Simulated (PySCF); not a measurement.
Gas-phase reaction: 2 SiH2(NH2)2 + 2 SiH ⇌ 4 H2SiNH + H2

Energies from PySCF (xtb for GFN2), thermal terms from the rigid-rotor harmonic-oscillator model, ideal gas at 1 bar. † marks an energy on the PBE0/def2-TZVP geometry and frequencies; other levels use their own. MP2 freezes the core. Open shells (unrestricted): SiH (multiplicity 2); the rest are closed-shell singlets. GFN2 has no spin-polarisation term. Spin-orbit splitting is ignored; it lowers the true energy and changes the entropy of SiH. SiH2(NH2)2, H2SiNH: computed as isolated molecules; such fragments, hydroxides, amides, oligomers or adducts are transient or little studied in the gas. MP2 isn't extrapolated to the basis-set limit.

```csv
level,"ΔH°(298 K), kJ"
GFN2-xTB,(withheld)
M06-2X/def2-TZVP†,(withheld)
MP2/def2-TZVPP†,(withheld)
PBE/def2-TZVP†,175
PBE0/def2-QZVP†,260
LDA/def2-TZVP†,206
```

### Question
Complete the blanks.

### Answer

- GFN2-xTB, ΔH°(298 K), kJ: -339
- M06-2X/def2-TZVP†, ΔH°(298 K), kJ: 262
- MP2/def2-TZVPP†, ΔH°(298 K), kJ: 192
